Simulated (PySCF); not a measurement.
C4H6ClF, SMILES C=C(Cl)[C@H](C)F. Atoms are numbered in the order given.

```xyz
12

C      1.5484    -0.3998     0.9163
C      0.5885     0.0271     0.1023
Cl     0.6917     1.5606    -0.7145
C     -0.6808    -0.7312    -0.2208
C     -1.9322    -0.0484     0.3041
F     -0.5912    -1.9936     0.3378
H      1.4397    -1.3741     1.3965
H      2.4413     0.1992     1.1060
H     -0.7383    -0.8535    -1.3175
H     -1.8712     0.0436     1.3990
H     -2.0328     0.9553    -0.1320
H     -2.8196    -0.6432     0.0430
```

The structure is a stationary point at ωB97X-D3(BJ)/def2-SVP. The structure was generated by enumeration; whether it is a known compound was not checked. One conformer was computed; it need not be the lowest.

These are PBE/def2-TZVP in PySCF values and carry that method's errors.

ESP charges are fitted to the potential on shells at 1.4 to 2.0 van der Waals radii. Atomic charges (e):

```tsv
atom	Mulliken	ESP fit
C1	___	-0.45
C2	0.08	-0.02
Cl3	-0.11	-0.07
C4	___	0.40
C5	-0.35	-0.53
F6	___	-0.24
H7	0.14	0.21
H8	0.14	0.21
H9	0.09	0.03
H10	___	0.17
H11	___	0.13
H12	___	0.15
```

Complete the blanks. (The exact figures need the calculation; the answer reports its results.)


- C1, Mulliken: -0.31
- C4, Mulliken: 0.13
- F6, Mulliken: -0.20
- H10, Mulliken: 0.12
- H11, Mulliken: 0.13
- H12, Mulliken: 0.13

Give the Mayer and Wiberg (Löwdin basis) orders of the bonds. (An estimate is asked for; the answer gives what the named calculation found.)


| bond | Mayer | Wiberg |
|---|---|---|
| C1–C2 | 1.90 | 2.12 |
| C2–Cl3 | 1.03 | 1.65 |
| C2–C4 | 0.95 | 1.16 |
| C4–C5 | 1.00 | 1.26 |
| C4–F6 | 1.06 | 1.62 |
| C1–H7 | 0.93 | 0.86 |
| C1–H8 | 0.94 | 0.88 |
| C4–H9 | 0.94 | 0.81 |
| C5–H10 | 0.96 | 0.89 |
| C5–H11 | 0.94 | 0.89 |
| C5–H12 | 0.96 | 0.89 |
